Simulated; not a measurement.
Potential energy curve for SeB (cation, charge +1), lowest triplet found (which spin is the ground state isn't settled by this scan).

Computed with: ROHF/cc-pVDZ; ROMP2 = unnamed code with MP2 on ROHF/cc-pVDZ, cores with 3d frozen; ROCCSD = CCSD on ROHF/cc-pVDZ, cores with 3d frozen; ROCCSD(T) = CCSD(T) on ROHF/cc-pVDZ, cores with 3d frozen; UHF/cc-pVDZ; UCCSD = unnamed code with CCSD on UHF/cc-pVDZ, cores with 3d frozen; UCCSD(T) = CCSD(T) on UHF/cc-pVDZ, cores with 3d frozen; CASSCF(8,8)/cc-pVDZ; MRCISD+Q = unnamed code with FIC MRCISD+Q on CASSCF(8,8)/cc-pVDZ, cores with 3d frozen; NEVPT2 = SC NEVPT2 on CASSCF(8,8)/cc-pVDZ, cores with 3d frozen run with an electronic-structure code; NEVPT4(SD) = FIC NEVPT4(SD) on CASSCF(8,8)/cc-pVDZ, cores with 3d frozen; ROCCSDT = CCSDT on ROHF/cc-pVDZ, cores with 3d frozen; UCCSDT = CCSDT on UHF/cc-pVDZ, cores with 3d frozen; UCCSDT(Q) = CCSDT(Q) on UHF/cc-pVDZ, cores with 3d frozen; UKS-CAM-B3LYP = unrestricted CAM-B3LYP/cc-pVDZ; UKS-PBE = unrestricted PBE/cc-pVDZ; FCI = full CI/cc-pVDZ, cores with 3d frozen.

All curves are set to zero at 1.86 Å and compared with full CI in the same basis at 1.86, 1.95, 2.00, 2.04, 2.13, 2.22 Å.

Task: Which method stays most parallel to full CI over these points, and which least?

Result: MRCISD+Q has the smallest spread and ROMP2 the largest. In order (eV): MRCISD+Q 0.0166, NEVPT4(SD) 0.0173, NEVPT2 0.0206, UCCSD 0.0266, ROCCSD 0.0419, UCCSD(T) 0.0885, ROCCSD(T) 0.0950, UCCSDT 0.1048, ROCCSDT 0.1088, UCCSDT(Q) 0.1181, UHF 0.1198, UKS-PBE 0.1333, CASSCF(8,8) 0.1536, UKS-CAM-B3LYP 0.2127, ROHF 0.2525, ROMP2 0.4300.

Errors against full CI at some of the points (eV):

| method | 2.22 Å |
|---|---|
| MRCISD+Q | -0.017 |
| NEVPT4(SD) | -0.017 |
| NEVPT2 | 0.021 |
| UCCSD | 0.013 |
| ROCCSD | 0.011 |
| UCCSD(T) | 0.088 |
| ROCCSD(T) | 0.095 |
| UCCSDT | 0.105 |
| ROCCSDT | 0.109 |
| UCCSDT(Q) | 0.110 |
| UHF | 0.030 |
| UKS-PBE | 0.133 |
| CASSCF(8,8) | 0.154 |
| UKS-CAM-B3LYP | 0.213 |
| ROHF | 0.253 |
| ROMP2 | 0.430 |

The scan ran from 1.47 to 6.92 Å; beyond the distances shown full CI changes its symmetry label. The T1 diagnostic of CCSD on the restricted reference of ROMP2, ROCCSD, ROCCSD(T), ROCCSDT exceeds 0.045 at 2.00 to 2.13 Å. The unrestricted determinant behind UHF, UCCSD, UCCSD(T), UCCSDT, UCCSDT(Q) is spin-contaminated at 2.22 Å (<S²> up to 2.4, against 2.00 for a pure triplet).
